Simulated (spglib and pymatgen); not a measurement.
Space group P6₃/mmc (No. 194); a = b = 2.922 Å, c = 4.702 Å, α = β = 90.00°, γ = 120.00°

```csv
atom,site,symmetry,x,y,z
Ag,2c,-6m2,0.3333,0.6667,0.2500
```

Question: Do the factor-group analysis of the Γ-point phonons.

Answer: Point group 6/mmm, 2 atoms in the primitive cell, 6 modes. Γ = B1g + E2g + A2u + E1u. Acoustic: A2u + E1u. IR active: none. Raman active: E2g. Silent: B1g. (Labels as in phonopy's character tables, standard setting.)

The structure is the DFT-relaxed one (GGA, GGA+U or r2SCAN) of Materials Project entry mp-10597. Worked out with spglib and pymatgen to 0.01 Å.
